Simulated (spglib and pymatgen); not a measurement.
**KMn8O16 structure problem**

KMn$_{8}$O$_{16}$: triclinic, a = 5.7313 Å, b = 7.0711 Å, c = 7.0750 Å, α = 87.61°, β = 78.30°, γ = 78.30°.

### Question
Compute d for (-2 3 1) and (013) and their interplanar angle.

### Answer
d(-2 3 1) = 1.535 Å, d(013) = 2.191 Å, angle between normals 55.9°; both lie in the zone [4 3 -1].

### Question
Give the spacings of the planes (-1 2 0) and (3 1 -1) and the angle between them.

### Answer
d(-1 2 0) = 2.698 Å, d(3 1 -1) = 1.717 Å, angle between normals 114.3°; both lie in the zone [-2 -1 -7].

### Question
Give the spacings of the planes (1 3 -2) and (023) and the angle between them.

### Answer
d(1 3 -2) = 1.845 Å, d(023) = 1.922 Å, angle between normals 95.3°; both lie in the zone [13 -3 2].

The structure is the DFT-relaxed one (GGA, GGA+U or r2SCAN) of Materials Project entry mp-1223635. By spglib and pymatgen, symprec 0.01 Å.
